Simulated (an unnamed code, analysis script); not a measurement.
## Dzyaloshinskii–Moriya energy of 1 ML Cr on Rh(001), 2 substrate layers

Spirals of both senses are solved with spin–orbit coupling in a supercell of 1 ML Cr on Rh(001), 2 substrate layers. Their difference is twice the DM energy of one of them.

Method: PBEsol, PAW set soft_2 (files made for PBE), in the unnamed code.

Report form: the programs' logs are mostly left out.

## 1. The starting structure

The cell holds 3 atoms: 2 Rh and 1 Cr. Cell: a = 2.684 Å, b = 2.684 Å, c = 17.707 Å, α = 90.0°, β = 90.0°, γ = 90.0°. Pseudomorphic film on a typed substrate lattice, hard-sphere layer spacings, 14 Å of vacuum. Regions: substrate, 2 atoms (2 Rh); film, 1 atom (1 Cr). Vacuum lies along c.

## 2. The collinear state

A collinear run comes first: it shows whether moments survive, and how large they are.

input.yaml

```yaml
crystal:
  lattice:
    - [2.683965, 0.0, 0.0]
    - [0.0, 2.683965, 0.0]
    - [0.0, 0.0, 17.706982]
  atoms:
    - { symbol: Rh, position: [0.0, 0.0, 0.395324] }
    - { symbol: Rh, position: [0.5, 0.5, 0.502505] }
    - { symbol: Cr, position: [0.0, 0.0, 0.604676], spin: 2.5 }
magnetization:
  spin_polarized: true
kpoints:
  mp_grid: { grid: [7, 7, 1] }
hamiltonian:
  xc: pbesol
scf:
  occupations: { method: fermi_dirac, width: 0.01 }
  max_iter: 120
  convergence: { dr2_threshold: 1.0e-08 }
```

Command:

```
dft run input.yaml --threads 4 --pin off --max-ram 16384MiB --backend cpu --events-out ev --progress --plain --runs-dir out
```

The job ended after 4.3 s (4 threads of Arm Neoverse V1, shared host; peak memory 0.41 GiB; 14 s of CPU time).

Spin moment in the atom's sphere by atom:

```
atom  spin moment in the atom's sphere (μB)
 Rh1                                   0.15
 Rh2                                   0.03
 Cr3                                   3.18
```

Tables count atoms from 1; parts of the log count from 0.

The run ends ferromagnetic, with a net moment of 4.00 μB a cell. With one Cr atom carrying the moment, parallel order of its images is forced by the cell, not found.

The cell is repeated 3 times along its first vector, and the moments turn once over the supercell, with q along the first reciprocal vector. The normal is z, pointing from the substrate to the film where there is one.

## 3. Cycloid, from the normal towards q

Spin–orbit coupling breaks the generalised Bloch theorem, so the spiral needs a supercell. Locks hold the directions.

input.yaml

```yaml
crystal:
  lattice:
    - [8.051895, 0.0, 0.0]
    - [0.0, 2.683965, 0.0]
    - [0.0, 0.0, 17.706982]
  atoms:
    - { symbol: Rh, position: [0.0, 0.0, 0.395324] }
    - { symbol: Rh, position: [0.3333333333, 0.0, 0.395324] }
    - { symbol: Rh, position: [0.6666666667, 0.0, 0.395324] }
    - { symbol: Rh, position: [0.1666666667, 0.5, 0.502505] }
    - { symbol: Rh, position: [0.5, 0.5, 0.502505] }
    - { symbol: Rh, position: [0.8333333333, 0.5, 0.502505] }
    - { symbol: Cr, position: [0.0, 0.0, 0.604676], spin: 3.18, spin_axis: [0.0, 0.0, 1.0] }
    - { symbol: Cr, position: [0.3333333333, 0.0, 0.604676], spin: 3.18, spin_axis: [0.866025, 0.0, -0.5] }
    - { symbol: Cr, position: [0.6666666667, 0.0, 0.604676], spin: 3.18, spin_axis: [-0.866025, 0.0, -0.5] }
kpoints:
  mp_grid: { grid: [3, 7, 1] }
hamiltonian:
  xc: pbesol
scf:
  occupations: { method: fermi_dirac, width: 0.01 }
  max_iter: 120
  convergence: { dr2_threshold: 1.0e-08 }
basis:
  ecutwfc: 420.0
magnetization:
  noncollinear: true
  spin_orbit: true
  spin_locking: { lock_directions: true }
output:
  hubbard: { sites: [{ species: Cr, l: d }, { species: Rh, l: d }] }
```

Command:

```
dft run input.yaml --threads 1 --pin off --max-ram 4096MiB --backend cpu --events-out ev --progress --plain --runs-dir out
```

Run time: 22 min. Hardware: 1 thread; peak memory 1.9 GiB.

The largest moment is 3.01 μB, and the net moment 0.001 μB.

Spin moment in the atom's sphere by atom:

```
atom  x (μB)  y (μB)  z (μB)  size
 Rh1    0.00    0.00    0.02  0.02
 Rh2    0.02    0.00   -0.01  0.02
 Rh3   -0.02    0.00   -0.01  0.02
 Rh4   -0.01    0.00   -0.01  0.01
 Rh5    0.00    0.00    0.01  0.01
 Rh6    0.01    0.00   -0.01  0.01
 Cr7    0.00    0.00    3.01  3.01
 Cr8    2.60    0.00   -1.50  3.01
 Cr9   -2.60    0.00   -1.50  3.01
```

## 4. Cycloid, from the normal against q

The same cycloid turning the other way: exchange and anisotropy cost the same, and only the Dzyaloshinskii–Moriya term changes sign.

Edit input.yaml of step 3 so:

```diff
@@ -13,4 +13,4 @@
     - { symbol: Cr, position: [0.0, 0.0, 0.604676], spin: 3.18, spin_axis: [0.0, 0.0, 1.0] }
-    - { symbol: Cr, position: [0.3333333333, 0.0, 0.604676], spin: 3.18, spin_axis: [0.866025, 0.0, -0.5] }
-    - { symbol: Cr, position: [0.6666666667, 0.0, 0.604676], spin: 3.18, spin_axis: [-0.866025, 0.0, -0.5] }
+    - { symbol: Cr, position: [0.3333333333, 0.0, 0.604676], spin: 3.18, spin_axis: [-0.866025, 0.0, -0.5] }
+    - { symbol: Cr, position: [0.6666666667, 0.0, 0.604676], spin: 3.18, spin_axis: [0.866025, 0.0, -0.5] }
 kpoints:
```

Run time: 25 min. Hardware: 1 thread; peak memory 1.9 GiB.

The largest moment is 3.01 μB, and the net moment 0.018 μB.

Spin moment in the atom's sphere by atom:

```
atom  x (μB)  y (μB)  z (μB)  size
 Rh1    0.00    0.00   -0.01  0.01
 Rh2    0.00    0.00   -0.01  0.01
 Rh3    0.00    0.00   -0.01  0.01
 Rh4   -0.01    0.00    0.00  0.01
 Rh5    0.00    0.00   -0.01  0.01
 Rh6    0.01    0.00    0.00  0.01
 Cr7    0.00    0.00    3.01  3.01
 Cr8   -2.60    0.00   -1.50  3.01
 Cr9    2.60    0.00   -1.50  3.01
```

## 5. Parallel, along the normal

Edit input.yaml of step 4 so:

```diff
@@ -13,4 +13,4 @@
     - { symbol: Cr, position: [0.0, 0.0, 0.604676], spin: 3.18, spin_axis: [0.0, 0.0, 1.0] }
-    - { symbol: Cr, position: [0.3333333333, 0.0, 0.604676], spin: 3.18, spin_axis: [-0.866025, 0.0, -0.5] }
-    - { symbol: Cr, position: [0.6666666667, 0.0, 0.604676], spin: 3.18, spin_axis: [0.866025, 0.0, -0.5] }
+    - { symbol: Cr, position: [0.3333333333, 0.0, 0.604676], spin: 3.18, spin_axis: [0.0, 0.0, 1.0] }
+    - { symbol: Cr, position: [0.6666666667, 0.0, 0.604676], spin: 3.18, spin_axis: [0.0, 0.0, 1.0] }
 kpoints:
```

Wall time 20 min (1 thread); peak memory 1.8 GiB.

The largest moment is 3.11 μB, and the net moment 11.7 μB.

## 6. The senses compared

Energies of the textures:

```
                           texture  energy (meV a small cell)
cycloid, from the normal towards q                     -8.295
cycloid, from the normal against q                          0
        parallel, along the normal                      111.3
```

## 7. Results

```json
{
 "cycloids, towards q less against q": "-8.29 meV a small cell",
 "wavelength": "8.05 Å",
 "turn a cell": "120°"
}
```

In words: The cycloid that turns from the normal towards q is lower by 8.29 meV a small cell. The parallel state lies 120 meV over the lower cycloid. A short period weighs near neighbours most and does not give the long-wavelength DM constant. The 3 supercell runs took 67 min of wall time, added up. The cell was taken as built, with atoms unrelaxed.

[Logs and program files are shortened in this print: banners, set-up blocks, solver, clock and traceback lines can be left out without a mark of their own.]

[Logs are printed without paths, hosts, clocks, repeated set-up lines and the standing remarks that a program may print on its own settings, such as how far it seeks lower states.]

[Hosts, paths, dates, database ids (printed as entryN), source tags and the programs' standing remarks are cut or masked in the printed files.]
